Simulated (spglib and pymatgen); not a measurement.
## TiBr4 structure problem

```cif
data_Br32Ti8
_chemical_formula_sum 'Ti8 Br32'
_space_group_name_H-M_alt 'Pa-3'
_space_group_IT_number 205
_space_group_name_Hall '-P 2ac 2ab 3'
_cell_length_a 11.44447
_cell_length_b 11.44447
_cell_length_c 11.44447
_cell_angle_alpha 90.000
_cell_angle_beta 90.000
_cell_angle_gamma 90.000
loop_
_atom_site_label
_atom_site_type_symbol
_atom_site_symmetry_multiplicity
_atom_site_Wyckoff_symbol
_atom_site_fract_x
_atom_site_fract_y
_atom_site_fract_z
_atom_site_occupancy
Ti1 Ti 8 c 0.13065 0.13065 0.13065 1
Br1 Br 8 c 0.24784 0.24784 0.24784 1
Br2 Br 24 d 0.01102 0.24792 0.01562 1
```

### Question
Treat the ions as point charges Ti +4, Br -1: what are the Madelung potentials and the lattice sum per formula unit?

### Answer
Ewald energy -76.76 eV per TiBr4 (-7406 kJ/mol). Potentials: Ti (8c) -27.83 V, Br (8c) 10.65 V, Br (24d) 10.52 V (zero of potential: the cell average). This is the point-charge term alone, without repulsion, polarisation or covalency.

Coordinates from mp-569814 of the Materials Project (computed, not measured). By spglib and pymatgen, symprec 0.01 Å.
